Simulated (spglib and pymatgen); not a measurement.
```cif
data_Ca4Cu2O6
_chemical_formula_sum 'Ca4 Cu2 O6'
_space_group_name_H-M_alt 'Immm'
_space_group_IT_number 71
_space_group_name_Hall '-I 2 2'
_cell_length_a 3.25500
_cell_length_b 3.78815
_cell_length_c 12.13536
_cell_angle_alpha 90.000
_cell_angle_beta 90.000
_cell_angle_gamma 90.000
loop_
_atom_site_label
_atom_site_type_symbol
_atom_site_symmetry_multiplicity
_atom_site_Wyckoff_symbol
_atom_site_fract_x
_atom_site_fract_y
_atom_site_fract_z
_atom_site_occupancy
Ca1 Ca 4 j 0.50000 0.00000 0.14917 1
Cu1 Cu 2 d 0.00000 0.50000 0.00000 1
O1 O 2 a 0.00000 0.00000 0.00000 1
O2 O 4 j 0.00000 0.50000 0.15997 1
```

Task: With the formal charges Ca +2, Cu +2, O -2, give the electrostatic site potentials and the Ewald energy per formula unit.

Result: Ewald energy -131.17 eV per Ca2CuO3 (-12656 kJ/mol). Potentials: Ca (4j) -21.02 V, Cu (2d) -23.97 V, O (2a) 23.61 V, O (4j) 20.78 V (zero of potential: the cell average). This is the point-charge term alone, without repulsion, polarisation or covalency.

Coordinates from mp-5869 of the Materials Project (computed, not measured). Analysis: spglib and pymatgen, 0.01 Å.
